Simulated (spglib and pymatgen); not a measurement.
Space group Immm (No. 71); a = 4.3356 Å, b = 8.7691 Å, c = 16.2750 Å, α = β = γ = 90.00°

```csv
atom,site,symmetry,x,y,z
Tm,4g,m2m,0.0000,0.2635,0.0000
Tm,4j,mm2,0.0000,0.5000,0.2031
Ge,4j,mm2,0.5000,0.0000,0.0738
Ge,4i,mm2,0.0000,0.0000,0.4257
Ge,8l,m..,0.0000,0.1507,0.1995
Pt,8l,m..,0.0000,0.2495,0.3527
```

The cell is strained by -2 % along [010]; perpendicular directions and fractional coordinates are kept.

Problem. Which space group has the crystal after this change?

Solution. Orthorhombic, point group mmm (order 8, from 8), Pearson symbol oI32. Sites in one of the equivalent settings:

Space group Immm (No. 71); a = 4.3356 Å, b = 8.5938 Å, c = 16.2750 Å, α = 90.00°, β = 90.00°, γ = 90.00°

```csv
atom,site,symmetry,x,y,z
Tm,4g,m2m,0.0000,0.2635,0.0000
Tm,4j,mm2,0.0000,0.5000,0.2031
Ge,4j,mm2,0.5000,0.0000,0.0738
Ge,4i,mm2,0.0000,0.0000,0.4257
Ge,8l,m..,0.0000,0.1507,0.1995
Pt,8l,m..,0.0000,0.2495,0.3527
```

Structure: Materials Project mp-1188577, relaxed with DFT. (spglib and pymatgen; tolerance 0.01 Å.)
